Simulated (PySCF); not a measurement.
Gas-phase reaction: 3 GaH(CH₃)₂ + C₃H₆ (cyclic) = 3 Ga(CH₃)₃

Energies from PySCF, thermal terms from the rigid-rotor harmonic-oscillator model, ideal gas at 1 bar. † marks an energy on the PBE0/def2-TZVP geometry and frequencies. CCSD(T) freezes the core. All species are closed-shell singlets. Ga: all electrons, no relativistic terms. GaH(CH₃)₂: computed as isolated molecules; such fragments, hydroxides, amides, oligomers or adducts are transient or little studied in the gas. CCSD(T) isn't extrapolated to the basis-set limit.

```csv
level,"ΔH°(298 K), kJ"
BLYP/def2-TZVP†,…
CCSD(T)/def2-SVP†,…
HF/def2-TZVP†,-168
PBE0/def2-SVP†,-184
r2SCAN/def2-TZVP†,-206
```

Problem. Some entries are withheld; supply them.

Solution. 
- BLYP/def2-TZVP†, ΔH°(298 K), kJ: -188
- CCSD(T)/def2-SVP†, ΔH°(298 K), kJ: -181
